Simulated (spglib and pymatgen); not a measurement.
Space group Im-3m (No. 229); a = b = c = 7.3618 Å, α = β = γ = 90.00°

```json
[
 {"atom": "Li", "site": "2a", "symmetry": "m-3m", "x": "0.0000", "y": "0.0000", "z": "0.0000"},
 {"atom": "Eu", "site": "8c", "symmetry": ".-3m", "x": "0.2500", "y": "0.2500", "z": "0.2500"},
 {"atom": "B", "site": "6b", "symmetry": "4/mm.m", "x": "0.0000", "y": "0.0000", "z": "0.5000"},
 {"atom": "N", "site": "12e", "symmetry": "4m.m", "x": "0.0000", "y": "0.0000", "z": "0.3166"}
]
```

Task: List the strongest reflections for Cu Kα radiation (λ = 1.54184 Å).

Result: Simulated powder pattern, Cu Kα, λ = 1.54184 Å (kinematic, ideal powder, no thermal factors, no anomalous dispersion; the 30 strongest lines at most, above 1 %, up to 2θ = 90°):

```csv
2θ (°),d (Å),I/Imax (%),hkl
24.18,3.681,88,(200)
29.73,3.005,1.6,(211)
34.46,2.603,100,(220)
42.54,2.125,38,(222)
49.53,1.840,21,(400)
55.85,1.646,42,(420)
61.73,1.503,34,(422)
72.65,1.301,12,(440)
77.85,1.227,21,(442)+(600)
82.95,1.164,17,(620)
88.00,1.110,13,(622)
```

Coordinates from mp-1097959 of the Materials Project (computed, not measured). By spglib and pymatgen, symprec 0.01 Å.
